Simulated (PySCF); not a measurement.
Gas-phase reaction: SiH3I + SiH3Cl ⇌ ICl + Si2H6

Energies from PySCF, thermal terms from the rigid-rotor harmonic-oscillator model, ideal gas at 1 bar. † marks an energy on the PBE0/def2-TZVP geometry and frequencies; other levels use their own. MP2 freezes the core. All species are closed-shell singlets. I: scalar-relativistic def2 core potential, no spin-orbit coupling. MP2 isn't extrapolated to the basis-set limit; its ΔH°(298 K) is 266.4 kJ in def2-SVP and 269.2 kJ in def2-TZVPP. The harmonic model lacks anharmonicity and excited electronic states, which grow with temperature; levels with a mode under 35 cm⁻¹ are left out. Internal rotation in Si2H6 is treated as a harmonic vibration of one conformer, which makes the entropy rough.

| level | ΔE electronic, kJ | ΔH°(298 K), kJ | ΔS°(298 K), J/K | ΔG°(2000 K), kJ |
|---|---|---|---|---|
| BLYP/def2-TZVP† | 219 | 216 | -1 | 202 |
| MP2/def2-SVP† | 269 | 266 | -1 | 252 |
| PBE/def2-SVP | 221 | 219 | 0 | 203 |
| PBE0/def2-QZVP† | 235 | 232 | -1 | 218 |
| PBE0/def2-SVP† | 240 | 237 | -1 | 223 |
| ωB97M-V/def2-TZVP† | 249 | 246 | -1 | 232 |
ΔH° is lowest at BLYP/def2-TZVP† and highest at MP2/def2-SVP†. No reference value is set beside these.
